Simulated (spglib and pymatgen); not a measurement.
```cif
data_Dy3Na3O6
_chemical_formula_sum 'Na3 Dy3 O6'
_space_group_name_H-M_alt 'R-3m :H'
_space_group_IT_number 166
_space_group_name_Hall '-R 3 2"'
_cell_length_a 3.39695
_cell_length_b 3.39695
_cell_length_c 16.42449
_cell_angle_alpha 90.000
_cell_angle_beta 90.000
_cell_angle_gamma 120.000
loop_
_atom_site_label
_atom_site_type_symbol
_atom_site_symmetry_multiplicity
_atom_site_Wyckoff_symbol
_atom_site_fract_x
_atom_site_fract_y
_atom_site_fract_z
_atom_site_occupancy
Na1 Na 3 a 0.00000 0.00000 0.00000 1
Dy1 Dy 3 b 0.00000 0.00000 0.50000 1
O1 O 6 c 0.00000 0.00000 0.23808 1
```

Question: Treat the ions as point charges Na +1, Dy +3, O -2: what are the Madelung potentials and the lattice sum per formula unit?

Answer: Ewald energy -94.12 eV per NaDyO2 (-9082 kJ/mol). Potentials: Na (3a) -13.15 V, Dy (3b) -29.09 V, O (6c) 21.95 V (zero of potential: the cell average). This is the point-charge term alone, without repulsion, polarisation or covalency.

The structure is the DFT-relaxed one (GGA, GGA+U or r2SCAN) of Materials Project entry mp-1101653. Analysis: spglib and pymatgen, 0.01 Å.
